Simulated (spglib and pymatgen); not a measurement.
Simulated powder pattern, Fe Kα, λ = 1.93735 Å (kinematic, ideal powder, no thermal factors, no anomalous dispersion; the 14 strongest lines at most, above 1 %, up to 2θ = 90°):

```
2θ (°)  I/Imax (%)
------  ----------
25.71          4.0
28.59          4.7
38.82          100
40.87           43
52.85           12
59.18           21
61.18          2.8
65.59          1.4
67.02          1.0
68.89           21
73.06           36
83.32           14
88.59          7.4
```

Question: Pick the candidate that matches the pattern.
A. LaWN3, P4mm (No. 99), a = b = 3.9232 Å, c = 4.3537 Å, α = β = γ = 90.00°
B. LaMoN3, P2₁/m (No. 11), a = 5.8356 Å, b = 3.8904 Å, c = 7.9878 Å, α = γ = 90.00°, β = 108.91°
C. LaWN3, Amm2 (No. 38), a = 3.9580 Å, b = 7.8400 Å, c = 8.5073 Å, α = β = γ = 90.00°
D. La2(WO4)3, C2/c (No. 15), a = 7.9224 Å, b = 11.8376 Å, c = 11.7074 Å, α = γ = 90.00°, β = 109.51°

Answer: A, LaWN3, P4mm (No. 99), a = b = 3.9232 Å, c = 4.3537 Å, α = β = γ = 90.00°

Other candidates: LaWN3, DFT-relaxed, Materials Project mp-989626; LaMoN3, DFT-relaxed, Materials Project mp-989534; La2(WO4)3, DFT-relaxed, Materials Project mp-16808.

Coordinates from mp-989497 of the Materials Project (computed, not measured). Worked out with spglib and pymatgen to 0.01 Å.
